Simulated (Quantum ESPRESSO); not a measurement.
**Electric field gradients in Cs₂KSbI₆**

```
Cs2KI6Sb
1.0
    0.00000     6.41575     6.41575
    6.41575     0.00000     6.41575
    6.41575     6.41575     0.00000
K Cs Sb I
1 2 1 6
Direct
  0.50000   0.50000   0.50000
  0.75000   0.75000   0.75000
  0.25000   0.25000   0.25000
  0.00000   0.00000   0.00000
  0.76391   0.23609   0.23609
  0.23609   0.76391   0.76391
  0.23609   0.76391   0.23609
  0.76391   0.23609   0.76391
  0.23609   0.23609   0.76391
  0.76391   0.76391   0.23609
```
The geometry is a computed Materials Project entry, not a measured one. It is Cs2KSbI6 in Fm-3m; whether this form has been observed was not checked. Stability against distortions was not tested.

Computed: field gradients by PBE PAW (JTH datasets; density from pw.x of a modified build of Quantum ESPRESSO, gradients reconstructed from it by a script), 20 Ha, k-mesh 3×3×3 through Γ.

| site | site symmetry | Vzz (10²¹ V/m²) | η_Q | ∣C_Q∣ (MHz) |
|---|---|---|---|---|
| K (atom 1) | m-3m | 0 | – | 0 (³⁹K) |
| Cs (atoms 2, 3) | -43m | 0 | – | 0 (¹³³Cs) |
| Sb (atom 4) | m-3m | 0 | – | 0 (¹²¹Sb) |
| I (atoms 5, 6, 7, 8, 9, 10) | 4mm | 38.70 | 0.00 | 651 (¹²⁷I) |

Quadrupole moments taken as inputs (sizes, barn, from the tables of PySCF and pymatgen): ³⁹K 0.0585, ¹³³Cs 0.00343, ¹²¹Sb 0.543, ¹²⁷I 0.696.

Convention: |Vzz| is the largest principal value, η_Q = (Vxx − Vyy)/Vzz, |C_Q| = |eQVzz/h|. Cores are frozen. I had no test against all-electron runs. Spin–orbit coupling is left out, a limit on I.
